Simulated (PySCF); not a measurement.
Cartesian coordinates (Å):
```xyz
11

Cd     0.4007     0.2402    -0.0065
O      0.4481     1.1332    -1.7574
C     -0.6856     1.7278    -2.3260
H     -1.5263     1.0224    -2.4980
H     -0.4051     2.1334    -3.3168
H     -1.0880     2.5794    -1.7372
O      0.5680    -0.8326     1.6325
C      0.3555    -0.2913     2.9069
H      1.0388     0.5471     3.1602
H      0.5374    -1.0853     3.6561
H     -0.6817     0.0700     3.0731
```
Charge 0, spin multiplicity 1.

### Question
Give the HOMO–LUMO gap, dipole moment, LUMO, HOMO and total energy at the level PySCF with TPSSh-D3(BJ)/def2-TZVP // r2SCAN-D4/def2-SVP.

### Answer

```yaml
HOMO–LUMO gap: 4.51 eV
dipole_moment: 1.63 D
LUMO: -1.84 eV
HOMO: -6.35 eV
total_energy: -10831.51 eV
```
